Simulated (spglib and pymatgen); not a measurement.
```cif
data_MoS4Ta
_chemical_formula_sum 'Ta1 Mo1 S4'
_space_group_name_H-M_alt 'Pm'
_space_group_IT_number 6
_space_group_name_Hall 'P -2y'
_cell_length_a 5.68300
_cell_length_b 3.27439
_cell_length_c 6.56984
_cell_angle_alpha 90.000
_cell_angle_beta 106.913
_cell_angle_gamma 90.000
loop_
_atom_site_label
_atom_site_type_symbol
_atom_site_symmetry_multiplicity
_atom_site_Wyckoff_symbol
_atom_site_fract_x
_atom_site_fract_y
_atom_site_fract_z
_atom_site_occupancy
Ta1 Ta 1 b 0.66260 0.50000 0.49990 1
Mo1 Mo 1 a 0.16908 0.00000 0.49998 1
S1 S 1 a 0.41386 0.00000 0.25332 1
S2 S 1 b 0.92253 0.50000 0.25784 1
S3 S 1 a 0.57994 0.00000 0.74694 1
S4 S 1 b 0.08539 0.50000 0.74222 1
```

### Question
How many optical modes are there at Γ, of which symmetry, and which show in IR and Raman spectra?

### Answer
Point group m, 6 atoms in the primitive cell, 18 modes. Γ = 12A' + 6A''. Acoustic: 2A' + A''. IR active: 10A' + 5A''. Raman active: 10A' + 5A''. Silent: none. (Labels as in phonopy's character tables, standard setting.)

Coordinates from mp-1217910 of the Materials Project (computed, not measured). Analysis: spglib and pymatgen, 0.01 Å.
